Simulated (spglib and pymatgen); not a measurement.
Space group P6₃/mmc (No. 194); a = b = 4.020 Å, c = 20.011 Å, α = β = 90.00°, γ = 120.00°

```tsv
atom	site	symmetry	x	y	z
Nd	2a	-3m.	0.0000	0.0000	0.0000
Zn	2d	-6m2	0.6667	0.3333	0.2500
Zn	4f	3m.	0.3333	0.6667	0.1302
P	4f	3m.	0.6667	0.3333	0.0884
P	2c	-6m2	0.3333	0.6667	0.2500
```

In the conventional cell, repeated periodically, the P atom at (0.6667, 0.3333, 0.0884) of the first cell is removed; no atom relaxes.

Q: Give the symmetry of the changed crystal and its independent sites.

A: Trigonal, point group 3m (order 6, from 24), Pearson symbol hP13. Sites in one of the equivalent settings:

Space group P3m1 (No. 156); a = b = 4.0197 Å, c = 20.0106 Å, α = β = 90.00°, γ = 120.00°

```
atom  site  symmetry       x       y       z
----  ----  --------  ------  ------  ------
Nd      1a       3m.  0.0000  0.0000  0.5000
Nd      1a       3m.  0.0000  0.0000  0.0000
Zn      1c       3m.  0.6667  0.3333  0.2500
Zn      1b       3m.  0.3333  0.6667  0.7500
Zn      1c       3m.  0.6667  0.3333  0.6302
Zn      1b       3m.  0.3333  0.6667  0.3698
Zn      1b       3m.  0.3333  0.6667  0.1302
Zn      1c       3m.  0.6667  0.3333  0.8698
P       1b       3m.  0.3333  0.6667  0.9116
P       1b       3m.  0.3333  0.6667  0.5884
P       1c       3m.  0.6667  0.3333  0.4116
P       1c       3m.  0.6667  0.3333  0.7500
P       1b       3m.  0.3333  0.6667  0.2500
```

Coordinates from mp-1209827 of the Materials Project (computed, not measured). By spglib and pymatgen, symprec 0.01 Å.
